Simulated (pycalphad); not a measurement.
An equivalent pycalphad script:

```python
from pycalphad import Database, equilibrium, calculate, variables as v
import numpy as np
db = Database('COST507.tdb')
comps = ['W', 'AL', 'VA']
phases = ['AL12W', 'AL2W', 'AL4W', 'AL5W', 'AL77W23', 'AL7W3', 'BCC_A2', 'FCC_A1', 'LIQUID']
eq = equilibrium(db, comps, phases, {v.X('AL'): 0.597, v.T: np.arange(3050, 499, -75), v.P: 101325, v.N: 1}, output=['HM', 'SM'])
```

All values are pycalphad results on the COST 507 light-alloy database (1999) (1 atm), not direct measurements. No gas phase is included, though pure Al would boil below 3050 K. These are 1990s assessments: newer ones move some temperatures and phases. Phase fractions are per mole of atoms. Diffusion is slow at the low end, where real alloys seldom reach equilibrium.

Results at three of the temperatures:

```
T = 2750.00 K, P = 101325 Pa, N = 1 mol of atoms
G = -201055 J/mol, H = 84218 J/mol, S = 103.74 J/(mol K)  (SER reference)
chemical potentials (J/mol): W -188318, Al -209653
phase             fraction       x(W)      x(Al)
LIQUID              0.9347     0.3650     0.6350
BCC_A2              0.0653     0.9471     0.0529
```

```
T = 1475.00 K, P = 101325 Pa, N = 1 mol of atoms
G = -82922 J/mol, H = 25702 J/mol, S = 73.64 J/(mol K)  (SER reference)
chemical potentials (J/mol): W -79637, Al -85140
phase             fraction       x(W)      x(Al)
AL4W                0.6913     0.2000     0.8000
BCC_A2              0.3087     0.8575     0.1425
```

```
T = 575.00 K, P = 101325 Pa, N = 1 mol of atoms
G = -27593 J/mol, H = -1395 J/mol, S = 45.56 J/(mol K)  (SER reference)
chemical potentials (J/mol): W -21386, Al -31783
phase             fraction       x(W)      x(Al)
AL4W                0.7361     0.2000     0.8000
BCC_A2              0.2639     0.9692     0.0308
```

Changes of the phase set, refined by bisection:

| T (K) | phases above | phases below |
|---|---|---|
| 2912.3 | LIQUID | BCC_A2 + LIQUID |
| 1925.7 | BCC_A2 + LIQUID | AL2W + BCC_A2 |
| 1602.6 | AL2W + BCC_A2 | AL7W3 + BCC_A2 |
| 1580.1 | AL7W3 + BCC_A2 | AL77W23 + BCC_A2 |
| 1571.1 | AL77W23 + BCC_A2 | AL4W + BCC_A2 |

Database names, with the compositions (at.%) that they take in these runs: AL2W: Al 67 W 33; AL4W: Al 80 W 20. BCC_A2 is bcc.
